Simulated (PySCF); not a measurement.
Gas-phase reaction: AlH₂Cl + 2 N ⇌ AlCl + 2 NH

Method: PySCF energies (xtb for GFN2) plus ideal-gas RRHO corrections (1 bar). † marks an energy on the PBE0/def2-TZVP geometry and frequencies; other levels use their own. MP2 freezes the core. 6-31G* has spherical d functions here. Open shells (unrestricted): N (multiplicity 4), NH (multiplicity 3); the rest are closed-shell singlets. GFN2 has no spin-polarisation term. B3LYP is the form with VWN-RPA correlation. AlH₂Cl: computed as isolated molecules; such fragments, hydroxides, amides, oligomers or adducts are transient or little studied in the gas. MP2 isn't extrapolated to the basis-set limit.

```json
[
 {"level": "B3LYP/6-31G*", "ΔH°(298 K), kJ": "-182"},
 {"level": "B3LYP/def2-TZVP†", "ΔH°(298 K), kJ": "-199"},
 {"level": "GFN2-xTB", "ΔH°(298 K), kJ": "[?]"},
 {"level": "HF/6-31G*", "ΔH°(298 K), kJ": "[?]"},
 {"level": "MP2/def2-TZVPP†", "ΔH°(298 K), kJ": "-126"},
 {"level": "PBE/def2-TZVP†", "ΔH°(298 K), kJ": "-228"},
 {"level": "PBE0/def2-QZVP†", "ΔH°(298 K), kJ": "[?]"},
 {"level": "LDA/def2-TZVP†", "ΔH°(298 K), kJ": "[?]"},
 {"level": "ωB97M-V/def2-TZVP†", "ΔH°(298 K), kJ": "-181"}
]
```

**Question.** What belongs in the gaps?

**Answer.** 
- GFN2-xTB, ΔH°(298 K), kJ: -282
- HF/6-31G*, ΔH°(298 K), kJ: 35
- PBE0/def2-QZVP†, ΔH°(298 K), kJ: -194
- LDA/def2-TZVP†, ΔH°(298 K), kJ: -231
